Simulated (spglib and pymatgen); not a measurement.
```yaml
crystal:
  lattice:
    - [7.37584, 0.00000, 0.00000]
    - [-3.68792, 6.38766, 0.00000]
    - [0.00000, 0.00000, 5.56870]
  atoms:
    - { symbol: Ca, position: [0.17632, 0.35264, 0.25000] }
    - { symbol: Ca, position: [0.82368, 0.64736, 0.75000] }
    - { symbol: Ca, position: [0.82368, 0.17632, 0.75000] }
    - { symbol: Ca, position: [0.17632, 0.82368, 0.25000] }
    - { symbol: Ca, position: [0.64736, 0.82368, 0.25000] }
    - { symbol: Ca, position: [0.35264, 0.17632, 0.75000] }
    - { symbol: Tl, position: [0.33333, 0.66667, 0.75000] }
    - { symbol: Tl, position: [0.66667, 0.33333, 0.25000] }
```

Convert this structure to an XYZ file.


```xyz
8
Lattice="7.3758 0.0000 0.0000 -3.6879 6.3877 0.0000 0.0000 0.0000 5.5687" Properties=species:S:1:pos:R:3 pbc="T T T"
Ca     0.0000     2.2525     1.3922
Ca     3.6879     4.1351     4.1765
Ca     5.4251     1.1263     4.1765
Ca    -1.7372     5.2614     1.3922
Ca     1.7372     5.2614     1.3922
Ca     1.9508     1.1263     4.1765
Tl     0.0000     4.2584     4.1765
Tl     3.6879     2.1292     1.3922
```

Structure: Materials Project mp-984744, relaxed with DFT. (spglib and pymatgen; tolerance 0.01 Å.)
